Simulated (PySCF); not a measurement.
Gas-phase reaction: 5 SnF2 + 2 HF ⇌ SnH2 + 4 SnF3

Computed with PySCF and rigid-rotor harmonic-oscillator thermochemistry at 1 bar. † marks an energy on the PBE0/def2-TZVP geometry and frequencies; other levels use their own. CCSD(T) freezes the core. Open shells (unrestricted): SnF3 (multiplicity 2); the rest are closed-shell singlets. Sn: scalar-relativistic def2 core potential, no spin-orbit coupling. SnH2, SnF3: computed as isolated molecules; such fragments, hydroxides, amides, oligomers or adducts are transient or little studied in the gas. CCSD(T) isn't extrapolated to the basis-set limit; its ΔH°(298 K) is 550.0 kJ in def2-SVP and 599.2 kJ in def2-TZVPP. The harmonic model lacks anharmonicity and excited electronic states, which grow with temperature; levels with a mode under 35 cm⁻¹ are left out.

```tsv
level	ΔE electronic, kJ	ΔH°(298 K), kJ	ΔS°(298 K), J/K	ΔG°(2500 K), kJ
BLYP/def2-TZVP†	646	632	-264	1220
CCSD(T)/def2-SVP†	564	550	-264	1139
HF/def2-TZVP†	460	446	-264	1034
PBE/def2-SVP	547	532	-253	1087
PBE/def2-TZVP†	593	579	-264	1168
PBE0/def2-TZVP	578	564	-264	1152
r2SCAN/def2-TZVP†	531	517	-264	1106
LDA/def2-TZVP†	586	572	-264	1160
ωB97M-V/def2-TZVP†	592	578	-264	1167
```
ΔH° is lowest at HF/def2-TZVP† and highest at BLYP/def2-TZVP†. No reference value is set beside these.
